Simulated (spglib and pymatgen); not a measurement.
# KCaNd(PO4)2 structure problem

Space group P6₄ (No. 172); a = b = 7.091 Å, c = 12.901 Å, α = β = 90.00°, γ = 120.00°

```tsv
atom	site	symmetry	x	y	z
K	3a	2..	0.0000	0.0000	0.2472
Ca	3b	2..	0.5000	0.5000	0.1648
Nd	3b	2..	0.5000	0.5000	0.6685
P	3b	2..	0.5000	0.5000	0.4191
P	3b	2..	0.5000	0.5000	0.9147
O	6c	1	0.1342	0.6972	0.0132
O	6c	1	0.4389	0.1355	0.1747
O	6c	1	0.6979	0.1343	0.3202
O	6c	1	0.1354	0.4394	0.1599
```

Which reflections appear in the electron diffraction pattern down [210]?

one of each Friedel pair, out to 0.58 1/Å (kinematic intensities, thin crystal, no double diffraction; above 0.5 % of the strongest):

```csv
hkl,g (1/Å),d (Å),I (%)
003,0.233,4.300,28
1 -2 0,0.282,3.546,20
1 -2 1,0.292,3.419,6.1
1 -2 -1,0.292,3.419,6.1
1 -2 3,0.366,2.736,12
1 -2 -3,0.366,2.736,12
1 -2 4,0.419,2.386,27
1 -2 -4,0.419,2.386,27
006,0.465,2.150,100
1 -2 5,0.479,2.086,5.2
1 -2 -5,0.479,2.086,5.2
1 -2 6,0.544,1.839,20
1 -2 -6,0.544,1.839,20
2 -4 0,0.564,1.773,97
2 -4 2,0.585,1.709,13
2 -4 -2,0.585,1.709,13
```

Structure: Materials Project mp-676934, relaxed with DFT. By spglib and pymatgen, symprec 0.01 Å.
